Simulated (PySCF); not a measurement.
Gas-phase reaction: Al + CCl₃ + AlClF₂ ⇌ 2 AlClF + CCl₂

Energies from PySCF, thermal terms from the rigid-rotor harmonic-oscillator model, ideal gas at 1 bar. The comparison is the NASA 1993 polynomial table, which mixes measured and estimated data. After a fit of one offset per element over all species, the range-separated, M06-2X, PBE0/def2-QZVP and CCSD(T)/def2-TZVPP enthalpies, where run, lie to one side of the table for AlClF (+54 kJ/mol): a fault of the table's entry, another state or a shared error of the levels is possible; this was not checked at source. † marks an energy on the PBE0/def2-TZVP geometry and frequencies; other levels use their own. MP2 freezes the core. Open shells (unrestricted): Al (multiplicity 2, electronic degeneracy 6), CCl₃ (multiplicity 2), AlClF (multiplicity 2); the rest are closed-shell singlets. Spin-orbit splitting is ignored; it lowers the true energy and changes the entropy of Al. B3LYP is the form with VWN-RPA correlation. For this reaction the table lies outside the span of B3LYP, CCSD(T), M06-2X, MP2, PBE0, r2SCAN, ωB97M-V, ωB97X-V in their largest bases here; which side is off was not settled. MP2 isn't extrapolated to the basis-set limit; its ΔH°(298 K) is -9.9 kJ in def2-SVP and -34.9 kJ in def2-TZVPP. The harmonic model lacks anharmonicity and excited electronic states, which grow with temperature; levels with a mode under 35 cm⁻¹ are left out. The table's entry may be an old estimate for CCl₃, AlClF₂, AlClF, CCl₂ (not checked at source).

log10 K (1 bar standard state):

```tsv
T (K)	table	B3LYP/def2-TZVP†	BLYP/def2-TZVP†	MP2/def2-TZVPP†	PBE/def2-SVP
600	16.8	6.9	8.3	6.4	6.0
1000	11.4	5.3	6.2	5.1	4.8
1200	10.0	4.9	5.6	4.7	4.5
1600	8.3	4.4	4.9	4.2	4.1
2000	7.2	4.0	4.4	3.9	3.8
```
Ten kJ in ΔG° is worth 0.87 decades in K at 600 K and 0.26 at 2000 K.
